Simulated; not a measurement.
DFT, PBE, plane waves, the program's default PAW files: BP, long cell, atoms displaced (from the phase in space group 216, mp-1479) (B12P12), 24 atoms. Basis and mesh were picked for this test and aren't claimed converged.

```json
{
 "cell": "3.20, 3.20, 38.46 Å; 60, 60, 60°",
 "distance_to_the_nearest_atom": "1.84 to 1.95 Å",
 "task": "single point",
 "k mesh": "10×10×1",
 "hamiltonian.xc": "pbe",
 "kind_of_files": "paw",
 "scf.occupations.method": "fermi_dirac",
 "scf.occupations.width": "0.05 eV",
 "output.forces": "true",
 "binding of workers (--pin)": "off",
 "k-point pools (--kpoint-pools)": "1",
 "memory maximum (--max-ram)": "8GiB",
 "accuracy": "medium (default)",
 "basis.precision": "auto (default)",
 "basis.xc_grid": "2 (default)",
 "scf.mixing.algorithm": "auto (default)",
 "scf.mixing.preconditioner": "auto (default)",
 "scf.convergence.dr2_threshold": "2.79274e-07 (default)",
 "scf.lower_state_search": "light (default)",
 "k-points after symmetry": "52",
 "bands_at_the_start": "72",
 "electrons": "96",
 "plane waves at Γ": "5565",
 "cutoff (eV)": "420",
 "FFT grid": "24×24×270",
 "symmetry_operations": "1"
}
```

One run each.

All on 4 threads. Base settings, kept where nothing else is said: scf.eigensolver.kind = auto (default), scf.eigensolver.mixed_precision = false (default), scf.eigensolver.cushion = auto (default), scf.eigensolver.full_accuracy = false (default), scf.algorithm = auto (default) (scf.eigensolver.max_subspace_factor, scf.eigensolver.real_solve not set). The settings tried:
- scf.eigensolver.mixed_precision = true
- scf.eigensolver.real_solve = false
- scf.eigensolver.kind = davidson, scf.eigensolver.max_subspace_factor = 6
- scf.algorithm = direct_min
- scf.eigensolver.full_accuracy = true
- scf.eigensolver.kind = davidson
- scf.eigensolver.kind = davidson, scf.eigensolver.cushion = true
- scf.algorithm = density_mixing
- the base settings
- scf.eigensolver.kind = davidson, scf.eigensolver.mixed_precision = true
- scf.eigensolver.kind = davidson, scf.eigensolver.max_subspace_factor = 2

### Question
Predict which of these converge in the fewest applications of H to a band.

### Answer
Fewest applications of H to a band, with those close behind: scf.eigensolver.real_solve = false (51313); the base settings (51337); scf.algorithm = density_mixing (51337). Most among those that reach the base run's result: scf.algorithm = direct_min (198576). All converged.

| setting | applications of H to a band | SCF iterations (all cycles of the run, searches included) | end |
|---|---|---|---|
| scf.eigensolver.real_solve = false | 51313 | 7 | converged |
| the base settings | 51337 | 7 | converged |
| scf.algorithm = density_mixing | 51337 | 7 | converged |
| scf.eigensolver.kind = davidson, scf.eigensolver.max_subspace_factor = 6 | 73506 | 7 | converged |
| scf.eigensolver.kind = davidson | 76462 | 7 | converged |
| scf.eigensolver.kind = davidson, scf.eigensolver.mixed_precision = true | 79557 | 7 | converged |
| scf.eigensolver.mixed_precision = true | 79557 | 7 | converged |
| scf.eigensolver.kind = davidson, scf.eigensolver.max_subspace_factor = 2 | 79971 | 7 | converged |
| scf.eigensolver.kind = davidson, scf.eigensolver.cushion = true | 82155 | 7 | converged |
| scf.eigensolver.full_accuracy = true | 128396 | 6 | converged |
| scf.algorithm = direct_min | 198576 | 6 | converged |

An iteration's cost differs between solvers, so these counts don't give the time.

Keys are those of the program.
